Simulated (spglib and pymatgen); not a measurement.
```cif
data_Al4Pt4Sm4
_chemical_formula_sum 'Sm4 Al4 Pt4'
_space_group_name_H-M_alt 'Pnma'
_space_group_IT_number 62
_space_group_name_Hall '-P 2ac 2n'
_cell_length_a 7.07936
_cell_length_b 4.44507
_cell_length_c 7.76356
_cell_angle_alpha 90.000
_cell_angle_beta 90.000
_cell_angle_gamma 90.000
loop_
_atom_site_label
_atom_site_type_symbol
_atom_site_symmetry_multiplicity
_atom_site_Wyckoff_symbol
_atom_site_fract_x
_atom_site_fract_y
_atom_site_fract_z
_atom_site_occupancy
Sm1 Sm 4 c 0.02823 0.25000 0.68235 1
Al1 Al 4 c 0.14414 0.25000 0.06663 1
Pt1 Pt 4 c 0.27968 0.25000 0.38771 1
```

What layers does a cut along (110) meet, and what is the surface unit cell?

Surface mesh 7.764 Å × 8.359 Å, angle 90.0°, area 64.90 Å². The stacking repeats (up to a lateral shift) every 3.765 Å. Layers (atoms within 0.1 Å grouped), per mesh:

| layer | height (Å) | atoms | gap to next (Å) |
|---|---|---|---|
| 1 | 0.00 | Sm | 0.21 |
| 2 | 0.21 | Sm | 0.44 |
| 3 | 0.65 | Al | 0.29 |
| 4 | 0.94 | Pt | 0.22 |
| 5 | 1.16 | Pt | 0.29 |
| 6 | 1.45 | Al | 0.44 |
| 7 | 1.88 | Sm | 0.21 |
| 8 | 2.09 | Sm | 0.44 |
| 9 | 2.53 | Al | 0.29 |
| 10 | 2.82 | Pt | 0.22 |
| 11 | 3.04 | Pt | 0.29 |
| 12 | 3.33 | Al | 0.44 |

Structure: Materials Project mp-1103450, relaxed with DFT. Analysis: spglib and pymatgen, 0.01 Å.
